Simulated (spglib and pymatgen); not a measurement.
Cs4GeO4 structure problem

```cif
data_Cs16Ge4O16
_chemical_formula_sum 'Cs16 Ge4 O16'
_space_group_name_H-M_alt 'P21/c'
_space_group_IT_number 14
_space_group_name_Hall '-P 2ybc'
_cell_length_a 11.68838
_cell_length_b 7.08721
_cell_length_c 11.33551
_cell_angle_alpha 90.000
_cell_angle_beta 111.963
_cell_angle_gamma 90.000
loop_
_atom_site_label
_atom_site_type_symbol
_atom_site_symmetry_multiplicity
_atom_site_Wyckoff_symbol
_atom_site_fract_x
_atom_site_fract_y
_atom_site_fract_z
_atom_site_occupancy
Cs1 Cs 4 e 0.07060 0.91490 0.21090 1
Cs2 Cs 4 e 0.14980 0.37460 0.07580 1
Cs3 Cs 4 e 0.37480 0.17100 0.39540 1
Cs4 Cs 4 e 0.58720 0.17190 0.21660 1
Ge1 Ge 4 e 0.76190 0.12290 0.01260 1
O1 O 4 e 0.90410 0.22240 0.01930 1
O2 O 4 e 0.20960 0.48880 0.34550 1
O3 O 4 e 0.30650 0.02210 0.12570 1
O4 O 4 e 0.65890 0.31390 0.00530 1
```

**Question.** With the formal charges Cs +1, Ge +4, O -2, give the electrostatic site potentials and the Ewald energy per formula unit.

**Answer.** Ewald energy -194.46 eV per Cs4GeO4 (-18762 kJ/mol). Potentials: Cs (4e at 0.071, 0.915, 0.211) -8.67 V, Cs (4e at 0.150, 0.375, 0.076) -9.26 V, Cs (4e at 0.375, 0.171, 0.395) -8.69 V, Cs (4e at 0.587, 0.172, 0.217) -7.94 V, Ge (4e) -44.98 V, O (4e at 0.904, 0.222, 0.019) 21.53 V, O (4e at 0.210, 0.489, 0.346) 21.80 V, O (4e at 0.306, 0.022, 0.126) 21.87 V, O (4e at 0.659, 0.314, 0.005) 22.03 V (zero of potential: the cell average). This is the point-charge term alone, without repulsion, polarisation or covalency.

The structure is the DFT-relaxed one (GGA, GGA+U or r2SCAN) of Materials Project entry mp-779716. Worked out with spglib and pymatgen to 0.01 Å.
